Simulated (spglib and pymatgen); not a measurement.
Space group P6₃/mmc (No. 194); a = 3.0904 Å, b = 3.0904 Å, c = 14.4633 Å, α = 90.00°, β = 90.00°, γ = 120.00°

```csv
atom,site,symmetry,x,y,z
Ti,4f,3m.,0.3333,0.6667,0.0782
Cd,2d,-6m2,0.6667,0.3333,0.2500
C,2a,-3m.,0.0000,0.0000,0.0000
```

In the conventional cell, repeated periodically, the C atom at (0.0000, 0.0000, 0.0000) of the first cell is replaced by Sc; no atom relaxes.

Problem. Which space group has the crystal after this change?

Solution. Trigonal, point group -3m (order 12, from 24), Pearson symbol hP8. Sites in one of the equivalent settings:

Space group P-3m1 (No. 164); a = 3.0904 Å, b = 3.0904 Å, c = 14.4633 Å, α = 90.00°, β = 90.00°, γ = 120.00°

```tsv
atom	site	symmetry	x	y	z
Ti	2d	3m.	0.3333	0.6667	0.4218
Ti	2d	3m.	0.3333	0.6667	0.0782
Cd	2d	3m.	0.6667	0.3333	0.2500
C	1b	-3m.	0.0000	0.0000	0.5000
Sc	1a	-3m.	0.0000	0.0000	0.0000
```

Coordinates from mp-9961 of the Materials Project (computed, not measured). Analysis: spglib and pymatgen, 0.01 Å.
